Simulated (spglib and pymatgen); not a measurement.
Film: HoCoGe2, Cmcm (No. 63), a = 4.0993 Å, b = 16.4796 Å, c = 4.0909 Å, α = β = γ = 90.00°.

Substrate: MgO, Fm-3m (No. 225), a = b = c = 4.1940 Å, α = β = γ = 90.00°; face (001).

Question: How well do low-index faces of HoCoGe2 match MgO (001)? Give a small common cell within about 3 % in length and 1 % in angle.

Answer: One answer among several that fit: lattice matching after Zur and McGill, cells up to 250 Å², about 3 % in length and 1 % in angle, strain as put on the film; geometry alone, chemistry at the interface ignored.

| film face | film meshes | substrate meshes | area (Å²) | side 1 (Å) | side 2 (Å) | angle (°) | strain 1 (%) | strain 2 (%) |
|---|---|---|---|---|---|---|---|---|
| (100) | 1 | 8 | 70.4 | 4.19 | 16.78 | 90.0 | +2.5 | +1.8 |
| (010) | 1 | 2 | 17.6 | 4.19 | 4.19 | 90.0 | +2.5 | +2.3 |
| (001) | 2 | 8 | 70.4 | 4.19 | 16.78 | 90.0 | +2.3 | +1.8 |
| (110) | 1 | 4 | 35.2 | 4.19 | 8.39 | 90.0 | +2.5 | -1.2 |

MgO: The structure is the DFT-relaxed one (GGA, GGA+U or r2SCAN) of Materials Project entry mp-1265.

The structure is the DFT-relaxed one (GGA, GGA+U or r2SCAN) of Materials Project entry mp-1078737. (spglib and pymatgen; tolerance 0.01 Å.)
